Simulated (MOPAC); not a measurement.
MOPAC input (MNDO):

```
MNDO 1SCF CHARGE=1 GEO-OK AUX(PRECISION=9) THREADS=1
BeF

Be   -0.00000000 1   -0.00000000 1   -0.91584085 1
F     0.00000000 1    0.00000000 1    0.40704038 1
```

From the last part of the output:

```
                                                       MOPAC v23.2.5 Linux

          FINAL HEAT OF FORMATION =        154.46410 KCAL/MOL =     646.27778 KJ/MOL

          COSMO AREA              =         66.49 SQUARE ANGSTROMS
          COSMO VOLUME            =         49.97 CUBIC ANGSTROMS

          IONIZATION POTENTIAL    =         22.305273 EV
          HOMO LUMO ENERGIES (EV) =        -22.305 -8.550
          NO. OF FILLED LEVELS    =          4
          MOLECULAR WEIGHT        =         28.0106         POINT GROUP:  C*v

          MOLECULAR DIMENSIONS (Angstroms)

            Atom       Atom       Distance
            F     2   Be     1     1.32288
            F     2   Be     1     0.00000
           Be     1    F     2     0.00000

          SCF CALCULATIONS        =          1

   ATOM   CHEMICAL          X               Y               Z
  NUMBER   SYMBOL      (ANGSTROMS)     (ANGSTROMS)     (ANGSTROMS)

     1      Be         -0.00000000  *  -0.00000000  *  -0.91584085  *
     2       F          0.00000000  *   0.00000000  *   0.40704038  *

                             CARTESIAN COORDINATES

   1   Be       -0.000000000    -0.000000000    -0.915840850
   2    F        0.000000000     0.000000000     0.407040380

           Empirical Formula: Be F  =     2 atoms

      MOLECULAR POINT GROUP   :   C*v

                  EIGENVALUES
 -51.98612 -22.41237 -22.30527 -22.30527  -8.54952  -3.57666  -3.57666   1.15115

              NET ATOMIC CHARGES AND DIPOLE CONTRIBUTIONS

  ATOM NO.   TYPE          CHARGE      No. of ELECS.   s-Pop       p-Pop
    1         Be           1.235544        0.7645     0.22000     0.54445
    2          F          -0.235544        7.2355     1.75202     5.48352
 DIPOLE           X         Y         Z       TOTAL
 POINT-CHG.     0.000     0.000    -5.806     5.806
 HYBRID        -0.000    -0.000    -1.905     1.905
 SUM           -0.000    -0.000    -7.711     7.711

          ATOMIC ORBITAL ELECTRON POPULATIONS

     Atom    s        px        py        pz
    1 Be   0.22000   0.17049   0.17049   0.20347
    2  F   1.75202   1.82951   1.82951   1.82451

 **********************
 *                    *
 * JOB ENDED NORMALLY *
 *                    *
 **********************

 == MOPAC DONE ==
```

The dipole moment of an ion depends on the origin.
